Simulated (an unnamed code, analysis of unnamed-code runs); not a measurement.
# A defect in a sheet: V_I-Ir_Hf in monolayer HfIN, part 2 of 3

We look for the structure, spin, formation energy and gap states of neutral V_I-Ir_Hf in monolayer HfIN. Model: a cell of 54 host atoms with 1 I and 1 Hf taken out and 1 Ir put in.

unnamed code; plane-wave PAW DFT, PBE; supercells relaxed in a periodic cell with vacuum, the primitive cell and the final single points with the Coulomb interaction cut along the normal.

So far, gap on the k-mesh (eV): step 4 (band edges against the vacuum level) 1.02.

**5. Relaxing the neutral defect**

Level of this step: plane-wave PAW DFT, PBE, fully periodic cell with vacuum; relaxation of a defect in a monolayer at fixed charge, a uniform background where charged (unnamed code).

Atoms start from random displacements, so no symmetry is imposed. The relaxation runs in a plain periodic cell, 21 Å high against 41 Å with the cut-off, with 14 Å between the perfect sheet and its image; that is cheaper, but a defect with a dipole feels the field of its images there. Several total moments are run in turn (0 without spin polarisation, the others held), because an open shell can settle in more than one spin state.

The input, q0.relax/input.yaml:

```yaml
crystal:
  lattice:
    - [11.13964374, 8.7e-07, 0.0]
    - [-5.56982262, 9.64721403, 0.0]
    - [0.0, 0.0, 21.0]
  atoms:
    - { symbol: Hf, position: [0.11111111, 0.22222222, 0.43948681] }
    - { symbol: Hf, position: [0.22222222, 0.11111111, 0.56051319] }
    - { symbol: I, position: [0.0, 0.0, 0.6658386] }
    - { symbol: I, position: [0.0, 0.0, 0.3341614] }
    - { symbol: "N", position: [0.11111111, 0.22222222, 0.54162913] }
    - { symbol: "N", position: [0.22222222, 0.11111111, 0.45837087] }
    - { symbol: Hf, position: [0.11111111, 0.55555556, 0.43948681] }
    - { symbol: Hf, position: [0.22222222, 0.44444444, 0.56051319] }
    - { symbol: I, position: [0.0, 0.33333333, 0.6658386] }
    - { symbol: I, position: [0.0, 0.33333333, 0.3341614] }
    - { symbol: "N", position: [0.11111111, 0.55555556, 0.54162913] }
    - { symbol: "N", position: [0.22222222, 0.44444444, 0.45837087] }
    - { symbol: Hf, position: [0.11111111, 0.88888889, 0.43948681] }
    - { symbol: Hf, position: [0.22222222, 0.77777778, 0.56051319] }
    - { symbol: I, position: [0.0, 0.66666667, 0.6658386] }
    - { symbol: I, position: [0.0, 0.66666667, 0.3341614] }
    - { symbol: "N", position: [0.11111111, 0.88888889, 0.54162913] }
    - { symbol: "N", position: [0.22222222, 0.77777778, 0.45837087] }
    - { symbol: Hf, position: [0.44444444, 0.22222222, 0.43948681] }
    - { symbol: Hf, position: [0.55555556, 0.11111111, 0.56051319] }
    - { symbol: I, position: [0.33333333, 0.0, 0.6658386] }
    - { symbol: I, position: [0.33333333, 0.0, 0.3341614] }
    - { symbol: "N", position: [0.44444444, 0.22222222, 0.54162913] }
    - { symbol: "N", position: [0.55555556, 0.11111111, 0.45837087] }
    - { symbol: Hf, position: [0.44444444, 0.55555556, 0.43948681] }
    - { symbol: Hf, position: [0.55555556, 0.44444444, 0.56051319] }
    - { symbol: I, position: [0.33333333, 0.33333333, 0.6658386] }
    - { symbol: I, position: [0.33333333, 0.33333333, 0.3341614] }
    - { symbol: "N", position: [0.44444444, 0.55555556, 0.54162913] }
    - { symbol: "N", position: [0.55555556, 0.44444444, 0.45837087] }
    - { symbol: Hf, position: [0.44444444, 0.88888889, 0.43948681] }
    - { symbol: Hf, position: [0.55555556, 0.77777778, 0.56051319] }
    - { symbol: I, position: [0.33333333, 0.66666667, 0.6658386] }
    - { symbol: I, position: [0.33333333, 0.66666667, 0.3341614] }
    - { symbol: "N", position: [0.44444444, 0.88888889, 0.54162913] }
    - { symbol: "N", position: [0.55555556, 0.77777778, 0.45837087] }
    - { symbol: Hf, position: [0.77777778, 0.22222222, 0.43948681] }
    - { symbol: Hf, position: [0.88888889, 0.11111111, 0.56051319] }
    - { symbol: I, position: [0.66666667, 0.0, 0.6658386] }
    - { symbol: I, position: [0.66666667, 0.0, 0.3341614] }
    - { symbol: "N", position: [0.77777778, 0.22222222, 0.54162913] }
    - { symbol: "N", position: [0.88888889, 0.11111111, 0.45837087] }
    - { symbol: Ir, position: [0.77777778, 0.55555556, 0.43948681] }
    - { symbol: Hf, position: [0.88888889, 0.44444444, 0.56051319] }
    - { symbol: I, position: [0.66666667, 0.33333333, 0.6658386] }
    - { symbol: I, position: [0.66666667, 0.33333333, 0.3341614] }
    - { symbol: "N", position: [0.77777778, 0.55555556, 0.54162913] }
    - { symbol: "N", position: [0.88888889, 0.44444444, 0.45837087] }
    - { symbol: Hf, position: [0.77777778, 0.88888889, 0.43948681] }
    - { symbol: Hf, position: [0.88888889, 0.77777778, 0.56051319] }
    - { symbol: I, position: [0.66666667, 0.66666667, 0.6658386] }
    - { symbol: "N", position: [0.77777778, 0.88888889, 0.54162913] }
    - { symbol: "N", position: [0.88888889, 0.77777778, 0.45837087] }
basis:
  ecutwfc: 420
  xc_grid: 2
hamiltonian:
  xc: pbe
kpoints:
  mp_grid: { grid: [2, 2, 1] }
scf:
  occupations: { method: fixed }
  max_iter: 100
output:
  forces: true
relax:
  f_tol: 0.03
  max_steps: 80
  random_displacement: { amplitude: 0.05, seed: 5998 }
```

On the command line:

```bash
$ dft run input.yaml --threads 8 --pin off --max-ram 13189MiB --backend cpu --events-out ev --progress --plain --runs-dir out
```

Numbers of over 12 decimals in the logs are rounded to 6 here.

Output:

```text
[...]
Crystal: 53 atoms, lattice volume = 2256.797 Å³
Basis set: ecut = 420 eV, 44249 PW (Γ), exchange–correlation on 150×150×288 points (8 copies of the dense FFT grid, shifted against one another)
Bands: 503, of which v1, the nominal top of the filled ones, is band 419 counted from 1 (418 counted from 0)
Symmetry: 1 space group operations
k-points: 4
[...]
SCF iter   1: F=—  HF=-413894.497822 eV  |F-HF|=—  |Δ(HF+E_count)|=         —  Δρ=5.31e-3  dr2=1.16e0  ethr=1.77e-3  ⟨swp⟩=5.0  Hψ=6362  notcnv=0  defer=320
[...]
SCF iter   8: F=-413894.389590 eV  HF=-413894.389583 eV  |F-HF|=7.12e-6  |Δ(HF+E_count)|=   2.81e-5  Δρ=2.11e-5  dr2=7.83e-6  ethr=2.68e-9  ⟨swp⟩=5.0  Hψ=7567  notcnv=0
SCF 1 converged in 8 iterations: F = -413894.389590 eV  dr2 = 7.83e-6
[...]
relax step   1: F+E_penalty+E_count = -413894.38959000 eV  Δ(F+E_penalty+E_count) = +0.000e0 eV  max|allowed force component| = 1.244e0 eV/Å  Δτ_max = 0.0000 Å  (8 SCF iters, dr2 threshold 2.25e-5 eV, accepted)
[...]
relax step   2: F+E_penalty+E_count = -413895.37632299 eV  Δ(F+E_penalty+E_count) = -9.867e-1 eV  max|allowed force component| = 8.192e-1 eV/Å  Δτ_max = 0.1967 Å  (7 SCF iters, dr2 threshold 9.66e-5 eV, accepted)
relax step   3: F+E_penalty+E_count = -413895.67612836 eV  Δ(F+E_penalty+E_count) = -2.998e-1 eV  max|allowed force component| = 4.678e-1 eV/Å  Δτ_max = 0.0753 Å  (7 SCF iters, dr2 threshold 4.19e-5 eV, accepted)
relax step   4: F+E_penalty+E_count = -413895.66614786 eV  Δ(F+E_penalty+E_count) = +9.980e-3 eV  max|allowed force component| = 5.927e-1 eV/Å  Δτ_max = 0.2000 Å  (7 SCF iters, dr2 threshold 7.14e-5 eV, rejected (line search))
relax step   5: F+E_penalty+E_count = -413895.79967621 eV  Δ(F+E_penalty+E_count) = -1.235e-1 eV  max|allowed force component| = 2.340e-1 eV/Å  Δτ_max = 0.0978 Å  (10 SCF iters, accepted)
relax step   6: F+E_penalty+E_count = -413895.81559635 eV  Δ(F+E_penalty+E_count) = -1.592e-2 eV  max|allowed force component| = 1.609e-1 eV/Å  Δτ_max = 0.0895 Å  (7 SCF iters, dr2 threshold 1.37e-5 eV, accepted)
relax step   7: F+E_penalty+E_count = -413895.89260986 eV  Δ(F+E_penalty+E_count) = -7.701e-2 eV  max|allowed force component| = 4.605e-1 eV/Å  Δτ_max = 0.1469 Å  (8 SCF iters, dr2 threshold 6.48e-6 eV, accepted)
relax step   8: F+E_penalty+E_count = -413896.09497992 eV  Δ(F+E_penalty+E_count) = -2.024e-1 eV  max|allowed force component| = 5.052e-1 eV/Å  Δτ_max = 0.1987 Å  (6 SCF iters, dr2 threshold 1.00e-4 eV, accepted)
relax step   9: F+E_penalty+E_count = -413896.23732012 eV  Δ(F+E_penalty+E_count) = -1.423e-1 eV  max|allowed force component| = 1.023e0 eV/Å  Δτ_max = 0.1991 Å  (6 SCF iters, dr2 threshold 1.00e-4 eV, accepted)
relax step  10: F+E_penalty+E_count = -413896.16558053 eV  Δ(F+E_penalty+E_count) = +7.174e-2 eV  max|allowed force component| = 1.069e0 eV/Å  Δτ_max = 0.1429 Å  (7 SCF iters, dr2 threshold 1.00e-4 eV, rejected (line search))
relax step  11: F+E_penalty+E_count = -413896.33460163 eV  Δ(F+E_penalty+E_count) = -9.728e-2 eV  max|allowed force component| = 2.927e-1 eV/Å  Δτ_max = 0.0714 Å  (10 SCF iters, accepted)
relax step  12: F+E_penalty+E_count = -413896.35699823 eV  Δ(F+E_penalty+E_count) = -2.240e-2 eV  max|allowed force component| = 1.288e-1 eV/Å  Δτ_max = 0.0470 Å  (7 SCF iters, dr2 threshold 7.01e-6 eV, accepted)
relax step  13: F+E_penalty+E_count = -413896.35814906 eV  Δ(F+E_penalty+E_count) = -1.151e-3 eV  max|allowed force component| = 1.172e-1 eV/Å  Δτ_max = 0.0389 Å  (7 SCF iters, dr2 threshold 1.36e-6 eV, accepted)
relax step  14: F+E_penalty+E_count = -413896.36133603 eV  Δ(F+E_penalty+E_count) = -3.187e-3 eV  max|allowed force component| = 2.677e-2 eV/Å  Δτ_max = 0.0233 Å  (6 SCF iters, dr2 threshold 2.66e-6 eV, accepted)
[...]
relax step  15: F+E_penalty+E_count = -413896.36133640 eV  Δ(F+E_penalty+E_count) = -3.761e-7 eV  max|allowed force component| = 2.670e-2 eV/Å  Δτ_max = 0.0000 Å  (4 SCF iters, accepted)
SCF converged after 4 iterations
Free energy (F): -413896.361336 eV
[...]
Internal energy: -413896.361336 eV  (E = F + TS)
E sigma→0 (E₀):  -413896.361336 eV
Fermi energy:    3.422643 eV
[...]
--- Forces (eV/Å), atoms counted from 1 ---
  atom   1  Hf    -0.01643122    -0.00470635    -0.00643283
  atom   2  Hf    -0.00609922     0.00276440     0.00793434
  [... 13 atoms left out ...]
  atom  16  I     -0.00223553     0.00587572     0.01696287
  [... 8 atoms left out ...]
  atom  25  Hf     0.00947342     0.00592514    -0.00342228
  [... 4 atoms left out ...]
  atom  30  N     -0.00648721     0.00008213    -0.00075947
  [... 5 atoms left out ...]
  atom  36  N     -0.00013957     0.00200553    -0.00083542
  [... 6 atoms left out ...]
  atom  43  Ir     0.02390286     0.00685881     0.00851620
  [... 2 atoms left out ...]
  atom  46  I      0.00174266    -0.00018327     0.00632701
  atom  47  N     -0.00002763    -0.00762303    -0.00166096
  atom  48  N      0.00299001     0.01218540     0.00240191
  atom  49  Hf     0.00355523     0.00410348     0.00205266
  [... 3 atoms left out ...]
  atom  53  N      0.01208343    -0.00394388     0.00064107
  max |Σ_I F_I| component: 4.36e-5 eV/Å
--- Relaxed structure (15 steps of the walk, 13 accepted, 0 SCFs on fresh bases) ---
  F+E_penalty+E_count = -413896.36133640 eV   max|allowed force component| = 2.670e-2 eV/Å
  atoms:
    - { symbol: Hf, position: [0.112461, 0.224206, 0.440553] }
    - { symbol: Hf, position: [0.225399, 0.113507, 0.560983] }
    [... 13 atoms left out ...]
    - { symbol: I, position: [-0.049649, 0.645554, 0.354210] }
    [... 8 atoms left out ...]
    - { symbol: Hf, position: [0.442768, 0.552583, 0.443690] }
    [... 4 atoms left out ...]
    - { symbol: N, position: [0.552815, 0.441216, 0.457012] }
    [... 5 atoms left out ...]
    - { symbol: N, position: [0.556978, 0.770503, 0.456384] }
    [... 6 atoms left out ...]
    - { symbol: Ir, position: [0.745672, 0.484199, 0.438242] }
    [... 2 atoms left out ...]
    - { symbol: I, position: [0.658922, 0.330088, 0.329239] }
    - { symbol: N, position: [0.782363, 0.561246, 0.534587] }
    - { symbol: N, position: [0.903480, 0.438095, 0.459444] }
    - { symbol: Hf, position: [0.783643, 0.904608, 0.443254] }
    [... 3 atoms left out ...]
    - { symbol: N, position: [0.908259, 0.824963, 0.460505] }
```

Run time: 24 min. Hardware: 8 threads of Arm Neoverse N1, shared host; peak memory 6.5 GiB; 3 h of CPU time.

In the next tables energies count from the displaced start, and moves from the positions in the input.

Step by step:

```
step  energy less that of the first step (eV)  largest force component (eV/Å)
   1                                   0.0000                          1.2435
   2                                  -0.9867                          0.8192
   3                                  -1.2865                          0.4678
   4                                  -1.2766                          0.5927
   5                                  -1.4101                          0.2340
   6                                  -1.4260                          0.1609
   7                                  -1.5030                          0.4605
   8                                  -1.7054                          0.5052
   9                                  -1.8477                          1.0235
  10                                  -1.7760                          1.0690
  11                                  -1.9450                          0.2927
  12                                  -1.9674                          0.1288
  13                                  -1.9686                          0.1172
  14                                  -1.9717                          0.0268
  15                                  -1.9717                          0.0267
```

Relaxation steps 4, 10 were tried and not accepted.

The atoms that moved most (Å, from the sites as typed, ahead of the random displacement, the mean shift of all atoms taken out):

```
atom      dx      dy      dz  length
Ir43   0.036  -0.688  -0.030   0.690
 I16  -0.440  -0.203   0.418   0.639
 N53  -0.051   0.456   0.041   0.460
 N48   0.194  -0.061   0.019   0.204
Hf49  -0.026   0.152   0.076   0.172
 N47   0.015   0.055  -0.151   0.162
 N52  -0.104   0.085   0.045   0.142
 I22  -0.047  -0.109  -0.058   0.133
```

Neighbours of the ideal centre at the end:

```
atom  distance (Å)
Ir43         1.888
 N30         2.386
 I16         2.475
 N53         2.715
Hf25         3.077
 I46         3.098
Hf49         3.207
 N47         3.263
```

All neutral relaxations:

```
moment (μB)  filling    outcome  structures computed  largest displacement from the input (Å)  added thickness (Å)    time
          0    fixed  converged                   15                                     0.69                 0.16  24 min
          2  smeared    timeout                    6                                        -                    -  40 min
```

With the common shift of the atoms taken out, the largest displacement is 0.69 Å, and the sheet with its defect is 0.16 Å thicker than the perfect one.

(Continued in part 3 of 3.)

[Logs are printed without paths, hosts, clocks, repeated set-up lines and the standing remarks that a program may print on its own settings, such as how far it seeks lower states.]

[Hosts, paths, dates, database ids (printed as entryN), source tags and the programs' standing remarks are cut or masked in the printed files.]

[Maps of the electrostatic potential energy from the unnamed code leave out the sawtooth potential of an applied field or a dipole correction, so their vacuum need not be flat.]
